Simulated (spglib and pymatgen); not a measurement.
LaAlAu: orthorhombic, a = 7.7803 Å, b = 4.6957 Å, c = 7.5478 Å, α = 90.00°, β = 90.00°, γ = 90.00°.

Compute d for (132) and (3 2 -1) and their interplanar angle.

d(132) = 1.421 Å, d(3 2 -1) = 1.696 Å, angle between normals 46.3°; both lie in the zone [-1 1 -1].

Compute d for (-2 3 2) and (331) and their interplanar angle.

d(-2 3 2) = 1.355 Å, d(331) = 1.319 Å, angle between normals 52.0°; both lie in the zone [-3 8 -15].

Give the spacings of the planes (031) and (-1 0 1) and the angle between them.

d(031) = 1.533 Å, d(-1 0 1) = 5.417 Å, angle between normals 81.6°; both lie in the zone [3 -1 3].

The structure is the DFT-relaxed one (GGA, GGA+U or r2SCAN) of Materials Project entry mp-1101778. (spglib and pymatgen; tolerance 0.01 Å.)
